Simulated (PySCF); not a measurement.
Isomers of CH5B3. All species are isolated molecules in the gas phase. One relaxed conformer stands for each flexible species; it need not be the lowest. Strings in code marks are SMILES.

The vertical ionisation energy (Delta-SCF) from two functionals at the same geometries (CAM-B3LYP-D3(BJ)/def2-TZVP), both in PySCF: PBE-D3(BJ)/def2-TZVP and TPSSh-D3(BJ)/def2-TZVP. Delta-SCF ions had no search for a lower state. 

| species | TPSSh-D3(BJ)/def2-TZVP (eV) |
|---|---|
| `B=BBC` | 8.01 |
| `BB1BC1` | 9.43 |
| `B(B=C)B` | 9.02 |

Q: What does PBE-D3(BJ)/def2-TZVP give for each?

A: 
- `B=BBC`: 8.14
- `BB1BC1`: 9.45
- `B(B=C)B`: 9.17
Over these rows, drawn at random from the members with no instability flagged (it was tested for open shells, ions and some series alone), PBE minus TPSSh-D3(BJ): mean +0.10 eV, from +0.02 eV to +0.16 eV.
